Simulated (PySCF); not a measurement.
Gas-phase reaction: 2 GaH + 4 H + 3 O₂ ⇌ 2 Ga(OH)₃

Method: PySCF energies (xtb for GFN2) plus ideal-gas RRHO corrections (1 bar). † marks an energy on the PBE0/def2-TZVP geometry and frequencies; other levels use their own. CCSD(T) freezes the core. Open shells (unrestricted): H (multiplicity 2), O₂ (multiplicity 3); the rest are closed-shell singlets. GFN2 has no spin-polarisation term. B3LYP is the form with VWN-RPA correlation. Ga: all electrons, no relativistic terms. GaH, Ga(OH)₃: computed as isolated molecules; such fragments, hydroxides, amides, oligomers or adducts are transient or little studied in the gas. CCSD(T) isn't extrapolated to the basis-set limit; its ΔH°(298 K) is -2577.7 kJ in def2-SVP and -2761.9 kJ in def2-TZVPP. The harmonic model lacks anharmonicity and excited electronic states, which grow with temperature; levels with a mode under 35 cm⁻¹ are left out.

ΔH° and ΔS° at 298 K: B3LYP/def2-TZVP† -2580 kJ, -840 J/K; CCSD(T)/def2-SVP† -2578 kJ, -840 J/K; CCSD(T)/def2-TZVPP† -2762 kJ, -840 J/K; GFN2-xTB -3522 kJ, -831 J/K.

### Question
With the heat capacities included, give log10 K (1 bar) at 500, 1000, 1400, 1600, 1800 K from B3LYP/def2-TZVP†, CCSD(T)/def2-SVP†, CCSD(T)/def2-TZVPP†, GFN2-xTB.

### Answer
```tsv
T (K)	B3LYP/def2-TZVP†	CCSD(T)/def2-SVP†	CCSD(T)/def2-TZVPP†	GFN2-xTB
500	225.4	225.2	244.5	324.4
1000	90.4	90.3	100.0	140.3
1400	51.9	51.8	58.7	87.8
1600	39.9	39.8	45.8	71.4
1800	30.5	30.5	35.8	58.6
```
